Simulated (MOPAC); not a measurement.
Input file for MOPAC: PM6 on C2H6BBr (SMILES CCBBr), a point of a torsion scan.

```
PM6 1SCF PRECISE CHARGE=0 THREADS=1
C2H6BBr

C     -1.22571535 1     0.51471142 1    -0.19063532 1
C      0.05769115 1    -0.32301353 1    -0.04807081 1
B      0.55088123 1    -0.63414719 1     1.41067757 1
Br     2.10255758 1    -1.64283255 1     1.64829647 1
H     -1.62921072 1     0.78594153 1     0.78200832 1
H     -1.99494688 1    -0.03544428 1    -0.72635400 1
H     -1.03415812 1     1.43419877 1    -0.73764658 1
H      0.87096037 1     0.16921750 1    -0.59541025 1
H     -0.07062393 1    -1.27151399 1    -0.58397926 1
H     -0.00652472 1    -0.26478466 1     2.37347231 1
```

Output:

```
*******************************************************************************
 **                                                                           **
 **                              MOPAC v23.2.5                                **
 **                                                                           **
 *******************************************************************************
 ** MOPAC's Digital Object Identifier: https://doi.org/10.5281/zenodo.6511958 **
 **                                                                           **
 ** Please cite the open-source release paper for use of this MOPAC version:  **
 ** J. E. Moussa and J. J. P. Stewart (2026)                                  **
 ** MOPAC: An open-source semiempirical molecular orbital program             **
 ** J. Open Source Softw., 11(119), 8025, https://doi.org/10.21105/joss.08025 **
 *******************************************************************************

                              PM6 CALCULATION RESULTS

 *******************************************************************************
 *  PM6        - The PM6 Hamiltonian to be used
 *
 *
 *
 *                 CHARGE ON SYSTEM = 0
 *
 *
 *
 *  PRECISE    - TIGHTER CRITERIA TO BE USED
 *  1SCF       - DO 1 SCF AND THEN STOP
 *  THREADS=1  - MULTI-THREADING NOT USED
 *  T=         - A TIME OF 172800.0 SECONDS REQUESTED
 *  DUMP=N     - RESTART FILE WRITTEN EVERY 7200.0 SECONDS REQUESTED
 *******************************************************************************
PM6 1SCF PRECISE CHARGE=0 THREADS=1
 C2H6BBr

   ATOM   CHEMICAL          X               Y               Z
  NUMBER   SYMBOL      (ANGSTROMS)     (ANGSTROMS)     (ANGSTROMS)

     1       C         -1.22571535  *   0.51471142  *  -0.19063532  *
     2       C          0.05769115  *  -0.32301353  *  -0.04807081  *
     3       B          0.55088123  *  -0.63414719  *   1.41067757  *
     4      Br          2.10255758  *  -1.64283255  *   1.64829647  *
     5       H         -1.62921072  *   0.78594153  *   0.78200832  *
     6       H         -1.99494688  *  -0.03544428  *  -0.72635400  *
     7       H         -1.03415812  *   1.43419877  *  -0.73764658  *
     8       H          0.87096037  *   0.16921750  *  -0.59541025  *
     9       H         -0.07062393  *  -1.27151399  *  -0.58397926  *
    10       H         -0.00652472  *  -0.26478466  *   2.37347231  *



          CARTESIAN COORDINATES

    NO.       ATOM           X           Y           Z

     1         C         -1.2257      0.5147     -0.1906
     2         C          0.0577     -0.3230     -0.0481
     3         B          0.5509     -0.6341      1.4107
     4        Br          2.1026     -1.6428      1.6483
     5         H         -1.6292      0.7859      0.7820
     6         H         -1.9949     -0.0354     -0.7264
     7         H         -1.0342      1.4342     -0.7376
     8         H          0.8710      0.1692     -0.5954
     9         H         -0.0706     -1.2715     -0.5840
    10         H         -0.0065     -0.2648      2.3735

 General Reference for PM6:
 "Optimization of Parameters for Semiempirical Methods V: Modification of NDDO Approximations
 and Application to 70 Elements", J. J. P. Stewart, J. Mol. Mod., 13, 1173-1213 (2007)
 URL: https://link.springer.com/article/10.1007/s00894-007-0233-4

           Empirical Formula: C2 H6 B Br  =    10 atoms



      MOLECULAR POINT GROUP   :   Cs


      RHF CALCULATION, NO. OF DOUBLY OCCUPIED LEVELS = 12


 -------------------------------------------------------------------------------
 PM6 1SCF PRECISE CHARGE=0 THREADS=1
 C2H6BBr



     1SCF WAS SPECIFIED, SO BFGS WAS NOT USED
     SCF FIELD WAS ACHIEVED


                              PM6 CALCULATION
                                                       MOPAC v23.2.5 Linux




          FINAL HEAT OF FORMATION =        -22.77683 KCAL/MOL =     -95.29827 KJ/MOL


          COSMO AREA              =        122.44 SQUARE ANGSTROMS
          COSMO VOLUME            =        109.13 CUBIC ANGSTROMS

          IONIZATION POTENTIAL    =         10.175672 EV
          HOMO LUMO ENERGIES (EV) =        -10.176 -0.392
          NO. OF FILLED LEVELS    =         12
          MOLECULAR WEIGHT        =        120.7834         POINT GROUP:  Cs

          MOLECULAR DIMENSIONS (Angstroms)

            Atom       Atom       Distance
            H     6   Br     4     5.00122
            H    10    H     8     3.01385
            H     9    H     7     2.28607


          SCF CALCULATIONS        =          1





   ATOM   CHEMICAL          X               Y               Z
  NUMBER   SYMBOL      (ANGSTROMS)     (ANGSTROMS)     (ANGSTROMS)

     1       C         -1.22571535  *   0.51471142  *  -0.19063532  *
     2       C          0.05769115  *  -0.32301353  *  -0.04807081  *
     3       B          0.55088123  *  -0.63414719  *   1.41067757  *
     4      Br          2.10255758  *  -1.64283255  *   1.64829647  *
     5       H         -1.62921072  *   0.78594153  *   0.78200832  *
     6       H         -1.99494688  *  -0.03544428  *  -0.72635400  *
     7       H         -1.03415812  *   1.43419877  *  -0.73764658  *
     8       H          0.87096037  *   0.16921750  *  -0.59541025  *
     9       H         -0.07062393  *  -1.27151399  *  -0.58397926  *
    10       H         -0.00652472  *  -0.26478466  *   2.37347231  *

                             CARTESIAN COORDINATES

   1    C       -1.225715350     0.514711420    -0.190635320
   2    C        0.057691150    -0.323013530    -0.048070810
   3    B        0.550881230    -0.634147190     1.410677570
   4   Br        2.102557580    -1.642832550     1.648296470
   5    H       -1.629210720     0.785941530     0.782008320
   6    H       -1.994946880    -0.035444280    -0.726354000
   7    H       -1.034158120     1.434198770    -0.737646580
   8    H        0.870960370     0.169217500    -0.595410250
   9    H       -0.070623930    -1.271513990    -0.583979260
  10    H       -0.006524720    -0.264784660     2.373472310


           Empirical Formula: C2 H6 B Br  =    10 atoms



      MOLECULAR POINT GROUP   :   Cs


                  EIGENVALUES
 -27.44330 -27.18818 -22.12198 -17.40998 -15.38319 -14.57150 -13.73677 -12.41461
 -12.05112 -11.51583 -11.11116 -10.17567  -0.39166  -0.18378   3.16527   4.20702
   5.08551   5.32127   5.81896   5.95902   6.43336   6.74231 113.95790 113.99963
 114.05916 114.12864 114.14261


              NET ATOMIC CHARGES AND DIPOLE CONTRIBUTIONS

  ATOM NO.   TYPE          CHARGE      No. of ELECS.   s-Pop       p-Pop       d-Pop
    1          C          -0.430949        4.4309     1.07706     3.35389
    2          C          -0.376884        4.3769     1.09355     3.28334
    3          B           0.171229        2.8288     1.09838     1.73039
    4         Br          -0.193359        7.1934     1.97323     5.21548     0.00465
    5          H           0.149389        0.8506     0.85061
    6          H           0.144099        0.8559     0.85590
    7          H           0.144103        0.8559     0.85590
    8          H           0.160849        0.8392     0.83915
    9          H           0.160882        0.8391     0.83912
   10          H           0.070641        0.9294     0.92936
 DIPOLE           X         Y         Z       TOTAL
 POINT-CHG.    -1.716     1.114    -0.447     2.095
 HYBRID         0.543    -0.356    -0.359     0.742
 SUM           -1.174     0.758    -0.807     1.613


          ATOMIC ORBITAL ELECTRON POPULATIONS

     Atom    s        px        py        pz      x^2-y^2     xz        z^2       yz        xy
    1  C   1.07706   1.06410   1.12287   1.16692
    2  C   1.09355   1.05274   1.11103   1.11956
    3  B   1.09838   0.52932   0.33457   0.86650
    4 Br   1.97323   1.51795   1.72353   1.97400   0.00067   0.00126   0.00059   0.00057   0.00157
    5  H   0.85061
    6  H   0.85590
    7  H   0.85590
    8  H   0.83915
    9  H   0.83912
   10  H   0.92936

 **********************
 *                    *
 * JOB ENDED NORMALLY *
 *                    *
 **********************




 == MOPAC DONE ==
```

The run finished.

Cost: around 0.04 core-seconds (rough).
